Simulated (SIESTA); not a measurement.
SIESTA 5.4.2, DFT, PBE, numerical atomic orbitals DZP, PseudoDojo PBE standard norm-conserving (rewritten from UPF to PSML): Hf3N4, atoms displaced (from the phase in space group 166, mp-754434) (N4Hf3), 7 atoms. Basis and mesh were picked for this test and aren't claimed converged.

```yaml
cell: 8.64, 8.64, 8.64 Å; 22.8, 22.8, 22.8°
distance_to_the_nearest_atom: 2.00 to 2.23 Å
task: scf
k mesh: 6×6×6
PAO.BasisSize: DZP
PAO.EnergyShift: 0.01 Ry
MeshCutoff: 300 Ry
ElectronicTemperature: 300 K
MaxSCFIterations: 200
SCF.DM.Tolerance: 0.0001
Diag.ParallelOverK: true
SolutionMethod: diagon (default)
Diag.Algorithm: Divide-and-Conquer (default)
SCF.H.Tolerance: 0.001 eV (default)
SCF.Mixer.Variant: stable (default)
k-points: 132
basis_orbitals: 109
electrons: 56
real_space_mesh: 90×90×90
```

Settings of this run: SCF.Mixer.Method = Pulay, SCF.Mixer.Weight = 0.02, SCF.Mixer.History = 6, SCF.Mix.First = true, SCF.Mix = Hamiltonian; 2 ranks.

| iteration | FreeEng (eV) | dDmax | dHmax (eV) |
|---|---|---|---|
| 1 | -5720.762425 | 1.623645 | 14.148912 |
| 2 | -5723.124652 | 0.017681 | 13.228323 |
| 3 | -5741.256378 | 0.309677 | 2.932442 |
| 4 | -5740.323762 | 0.064692 | 5.286136 |
| 5 | -5739.399923 | 0.202125 | 6.439150 |
| 6 | -5740.383096 | 0.028988 | 5.271884 |
| 7 | -5741.563666 | 0.090700 | 1.417413 |
| 8 | -5741.612473 | 0.031907 | 1.772595 |
| 9 | -5741.723776 | 0.018217 | 1.086683 |
| 10 | -5741.759266 | 0.046762 | 0.483902 |
| 11 | -5741.759883 | 0.005847 | 0.462167 |
| 12 | -5741.770494 | 0.014285 | 0.029540 |
| 13 | -5741.770546 | 0.001205 | 0.020831 |
| 14 | -5741.770552 | 0.000339 | 0.021556 |
| 15 | -5741.770581 | 0.001157 | 0.016919 |
| 16 | -5741.770586 | 0.000125 | 0.011413 |
| 17 | -5741.770600 | 0.000407 | 0.010746 |
| 18 | -5741.770607 | 0.000336 | 0.009309 |
| 19 | -5741.770610 | 0.000180 | 0.007937 |
| 20 | -5741.770614 | 0.000453 | 0.002558 |
| 21 | -5741.770614 | 0.000012 | 0.002542 |
| 22 | -5741.770616 | 0.000289 | 0.001890 |
| 23 | -5741.770616 | 0.000032 | 0.001788 |
| 24 | -5741.770617 | 0.000346 | 0.000512 |
| 25 | -5741.770617 | 0.000012 | 0.000418 |

It converged after 25 SCF iterations.

Task: The cycle is slow. Which setting should be changed?

Result: One answer among several that fit: SCF.Mixer.Weight = 0.25 (12 SCF iterations), all else kept. The other changes of this size gave: SCF.Mixer.Weight = 0.05 (23). The first change moves the result by: energy equal as printed, forces (largest component) 0.14 meV/Å, pressure under 0.001 GPa. Counts are of single runs.
